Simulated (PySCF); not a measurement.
Gas-phase reaction: c-Si3H6 + C3H8 + C3H4 (allene) → 3 (CH3)2Si

Computed with PySCF and rigid-rotor harmonic-oscillator thermochemistry at 1 bar. † marks an energy on the PBE0/def2-TZVP geometry and frequencies. All species are closed-shell singlets. c-Si3H6, (CH3)2Si: computed as isolated molecules; such fragments, hydroxides, amides, oligomers or adducts are transient or little studied in the gas.

LDA/def2-TZVP† gives ΔH°(298 K) = 135 kJ.

### Question
What do ωB97M-V/def2-TZVP†, r2SCAN/def2-TZVP†, HF/def2-TZVP† give?

### Answer
ωB97M-V/def2-TZVP†: 66 kJ; r2SCAN/def2-TZVP†: 144 kJ; HF/def2-TZVP†: 105 kJ. For scale, ΔH°(298 K) is 135 kJ at this level, 66 kJ at ωB97M-V/def2-TZVP†, and runs from 66 to 147 kJ over the 20 levels computed.
